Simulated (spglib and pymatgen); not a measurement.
An unreduced description of a crystal follows.

```xyz
10
Lattice="-4.1178 4.1178 0.0000 8.2356 8.2356 8.2356 8.2356 4.1178 4.1178" Properties=species:S:1:pos:R:3 pbc="T T T"
Ba     1.9959     7.5629     3.6657
Ba     6.1137    11.6806     7.7835
Ir     4.0548     9.6218     5.7246
O      4.0548     7.6219     5.7246
O      2.0550     9.6218     5.7246
O     -0.0630     3.3860     1.6068
O      8.1726     9.6218     7.8426
O     -2.1809     5.5040     1.6068
O      4.0548     5.5040     3.6067
Sc     8.1726    13.7395     9.8424
```

### Question
Reduce this cell to its standard setting and name the space group.

### Answer
Cubic, point group m-3m, Pearson symbol cF40; the primitive cell holds 10 atoms. Sites, in one of the equivalent choices of origin:

Space group Fm-3m (No. 225); a = b = c = 8.2356 Å, α = β = γ = 90.00°

```tsv
atom	site	symmetry	x	y	z
Ba	8c	-43m	0.2500	0.2500	0.2500
Sc	4a	m-3m	0.0000	0.0000	0.0000
Ir	4b	m-3m	0.5000	0.5000	0.5000
O	24e	4m.m	0.0000	0.0000	0.2572
```

Structure: Materials Project mp-10302, relaxed with DFT. Worked out with spglib and pymatgen to 0.01 Å.
